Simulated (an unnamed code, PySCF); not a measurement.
Process, species as SMILES: C=C(F)C(F)(F)F + 5 C (CH4) → C=C (C2H4) + CC (C2H6) + 4 CF (CH3F) [fluoromethane]
Each molecule is optimised on its own at B3LYP-D3(BJ)/def2-TZVP (unnamed code), one conformer each, not searched for the lowest. Frequencies are from the unnamed code or PySCF.
Geometry of the first species:
```xyz
9

C      1.8358     0.7748    -0.3567
C      0.8867    -0.1272    -0.2203
F      1.1013    -1.4392    -0.3963
C     -0.5516     0.1397     0.1428
F     -0.7729     1.4505     0.3203
F     -0.8889    -0.4962     1.2785
F     -1.3818    -0.2951    -0.8212
H      1.6153     1.8191    -0.2050
H      2.8402     0.4775    -0.6210
```
Charge 0, spin multiplicity 1.

Wanted: bond separation energy (enthalpy at 298 K, with B3LYP-D3(BJ) rigid-rotor harmonic-oscillator terms), in kJ/mol. Cores are frozen in the correlated levels unless marked. No spin-orbit coupling. Non-relativistic. CBS(X,Y): correlation extrapolated as X^-3; Hartree-Fock from the larger set. The bracket is a focal-point correction in the basis named.

Level to compare with: RI-MP2/CBS(cc-pVTZ,cc-pVQZ)+[CCSD(T)-MP2]/cc-pVTZ (unnamed code), 202.1 kJ/mol. It is a level with limits of its own, and the differences hold the functionals' basis error too.

Task: Rank these functionals by how close they come to RI-MP2/CBS(cc-pVTZ,cc-pVQZ)+[CCSD(T)-MP2]/cc-pVTZ, closest first: SVWN5/def2-TZVPD (unnamed code); r2SCAN/def2-TZVPD (unnamed code); r2SCAN0/def2-TZVPD (unnamed code); wB97M-V/def2-TZVPD (unnamed code).

Result: wB97M-V/def2-TZVPD (range-separated hybrid meta-GGA with VV10, 208.6 kJ/mol, difference 6.5), r2SCAN0/def2-TZVPD (hybrid meta-GGA, 222.2 kJ/mol, difference 20.1), r2SCAN/def2-TZVPD (meta-GGA, 230.1 kJ/mol, difference 28.0), SVWN5/def2-TZVPD (LDA, 250.7 kJ/mol, difference 48.6)
